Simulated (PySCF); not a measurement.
Gas-phase reaction: 2 B₃O₃F₃ ⇌ 3 B₂O + 3 F₂ + O₃

Method: PySCF energies (xtb for GFN2) plus ideal-gas RRHO corrections (1 bar). Table values come from the NASA 1993 polynomials. After a fit of one offset per element over all species, the range-separated, M06-2X, PBE0/def2-QZVP and CCSD(T)/def2-TZVPP enthalpies, where run, lie to one side of the table for B₃O₃F₃ (-22 kJ/mol), B₂O (+77 kJ/mol), O₃ (+19 kJ/mol): a fault of the table's entry, another state or a shared error of the levels is possible; this was not checked at source. † marks an energy on the PBE0/def2-TZVP geometry and frequencies; other levels use their own. MP2 and CCSD(T) freeze the core. All species are closed-shell singlets. For this reaction the table lies outside the span of B3LYP, M06-2X, MP2, PBE0, r2SCAN, ωB97M-V, ωB97X-V in their largest bases here; which side is off was not settled. MP2 isn't extrapolated to the basis-set limit. CCSD(T) isn't extrapolated to the basis-set limit. Strong static correlation: B₂O, O₃. The table's entry may be an old estimate for B₃O₃F₃, B₂O (not checked at source). Warning, large T1 diagnostic: O₃ (CCSD(T)/def2-SVP†).

| level | ΔH°(298 K), kJ |
|---|---|
| table | 5160.8 |
| CCSD(T)/def2-SVP† | 5447.8 |
| GFN2-xTB | (withheld) |
| M06-2X/def2-TZVP† | 5645.0 |
| MP2/def2-TZVPP† | 5606.5 |
| PBE/def2-SVP | (withheld) |
| PBE/def2-TZVP† | 5283.0 |
| PBE0/def2-SVP† | (withheld) |
| PBE0/def2-TZVP | (withheld) |

What belongs in the gaps?


- GFN2-xTB, ΔH°(298 K), kJ: 4990.7
- PBE/def2-SVP, ΔH°(298 K), kJ: 5448.3
- PBE0/def2-SVP†, ΔH°(298 K), kJ: 5677.1
- PBE0/def2-TZVP, ΔH°(298 K), kJ: 5514.5
